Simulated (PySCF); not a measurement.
Gas-phase reaction: ZrI₄ + 4 Br₂ = ZrBr₄ + 4 IBr

Energies from PySCF, thermal terms from the rigid-rotor harmonic-oscillator model, ideal gas at 1 bar. † marks an energy on the PBE0/def2-TZVP geometry and frequencies; other levels use their own. MP2 and CCSD(T) freeze the core. All species are closed-shell singlets. I, Zr: scalar-relativistic def2 core potential, no spin-orbit coupling. Br: all electrons, no relativistic terms. MP2 isn't extrapolated to the basis-set limit; its ΔH°(298 K) is -243.4 kJ in def2-SVP and -205.7 kJ in def2-TZVPP. CCSD(T) isn't extrapolated to the basis-set limit. The harmonic model lacks anharmonicity and excited electronic states, which grow with temperature; levels with a mode under 35 cm⁻¹ are left out. Soft modes under 120 cm⁻¹ make the harmonic entropy rough for ZrI₄, ZrBr₄.

```json
[
 {"level": "CCSD(T)/def2-SVP†", "ΔE electronic, kJ": "-245", "ΔH°(298 K), kJ": "-245", "ΔS°(298 K), J/K": "21", "ΔG°(1400 K), kJ": "-274"},
 {"level": "MP2/def2-SVP†", "ΔE electronic, kJ": "-243", "ΔH°(298 K), kJ": "-243", "ΔS°(298 K), J/K": "21", "ΔG°(1400 K), kJ": "-273"},
 {"level": "PBE0/def2-QZVP†", "ΔE electronic, kJ": "-246", "ΔH°(298 K), kJ": "-246", "ΔS°(298 K), J/K": "21", "ΔG°(1400 K), kJ": "-275"},
 {"level": "PBE0/def2-SVP†", "ΔE electronic, kJ": "-242", "ΔH°(298 K), kJ": "-242", "ΔS°(298 K), J/K": "21", "ΔG°(1400 K), kJ": "-271"},
 {"level": "PBE0/def2-TZVP", "ΔE electronic, kJ": "-244", "ΔH°(298 K), kJ": "-244", "ΔS°(298 K), J/K": "21", "ΔG°(1400 K), kJ": "-273"},
 {"level": "LDA/def2-TZVP†", "ΔE electronic, kJ": "-230", "ΔH°(298 K), kJ": "-230", "ΔS°(298 K), J/K": "21", "ΔG°(1400 K), kJ": "-259"}
]
```
ΔH° is lowest at PBE0/def2-QZVP† and highest at LDA/def2-TZVP†. No reference value is set beside these.
